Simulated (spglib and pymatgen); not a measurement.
```
CELL_PARAMETERS angstrom
      8.33782     0.00000     0.00000
      0.00000     5.01366     0.00000
      0.00000     0.00000    10.04337
ATOMIC_POSITIONS crystal
  Ba 0.24777 0.25000 0.88341
  Ba 0.75223 0.75000 0.11659
  Ba 0.25223 0.75000 0.38341
  Ba 0.74777 0.25000 0.61659
  Br 0.02627 0.25000 0.16915
  Br 0.97373 0.75000 0.83085
  Br 0.47373 0.75000 0.66915
  Br 0.52627 0.25000 0.33085
  Br 0.35665 0.75000 0.07131
  Br 0.64335 0.25000 0.92869
  Br 0.14335 0.25000 0.57131
  Br 0.85665 0.75000 0.42869
```

### Question
Compute the reciprocal basis b1, b2, b3 (a_i·b_j = 2π δ_ij).

### Answer
rows in 1/Å:
```
0.7536  0.0000  0.0000
0.0000  1.2532  0.0000
0.0000  0.0000  0.6256
```

Zone volume 0.5908 Å⁻³.

### Question
Reduce the Γ-centred 4×7×4 Monkhorst–Pack mesh by symmetry and time reversal: how many points are left?

### Answer
36 of 112.

Structure: Materials Project mp-27456, relaxed with DFT. Analysis: spglib and pymatgen, 0.01 Å.
